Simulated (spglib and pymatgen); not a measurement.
**Tm$_{3}$In: one structure**

```yaml
crystal:
  lattice:
    - [4.75795, 0.00000, 0.00000]
    - [0.00000, 4.75795, 0.00000]
    - [0.00000, 0.00000, 4.75795]
  atoms:
    - { symbol: Tm, position: [0.00000, 0.50000, 0.50000] }
    - { symbol: Tm, position: [0.50000, 0.00000, 0.50000] }
    - { symbol: Tm, position: [0.50000, 0.50000, 0.00000] }
    - { symbol: In, position: [0.00000, 0.00000, 0.00000] }
```

Task: Give it as an XYZ file.

Result: 
```xyz
4
Lattice="4.7580 0.0000 0.0000 0.0000 4.7580 0.0000 0.0000 0.0000 4.7580" Properties=species:S:1:pos:R:3 pbc="T T T"
Tm     0.0000     2.3790     2.3790
Tm     2.3790     0.0000     2.3790
Tm     2.3790     2.3790     0.0000
In     0.0000     0.0000     0.0000
```

Coordinates from mp-1187699 of the Materials Project (computed, not measured). (spglib and pymatgen; tolerance 0.01 Å.)
